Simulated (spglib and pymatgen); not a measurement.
LiMg$_{3}$ structure problem

LiMg3: orthorhombic, a = 3.1699 Å, b = 5.0499 Å, c = 5.4097 Å, α = 90.00°, β = 90.00°, γ = 90.00°.

Q: Compute d for (2 0 -1) and (2 -1 1) and their interplanar angle.

A: d(2 0 -1) = 1.521 Å, d(2 -1 1) = 1.456 Å, angle between normals 36.3°; both lie in the zone [-1 -4 -2].

Q: Compute d for (023) and (-2 -1 3) and their interplanar angle.

A: d(023) = 1.467 Å, d(-2 -1 3) = 1.159 Å, angle between normals 67.1°; both lie in the zone [9 -6 4].

Q: Give the spacings of the planes (1 -2 3) and (120) and the angle between them.

A: d(1 -2 3) = 1.332 Å, d(120) = 1.975 Å, angle between normals 98.7°; both lie in the zone [-6 3 4].

The structure is the DFT-relaxed one (GGA, GGA+U or r2SCAN) of Materials Project entry mp-1016222. Analysis: spglib and pymatgen, 0.01 Å.
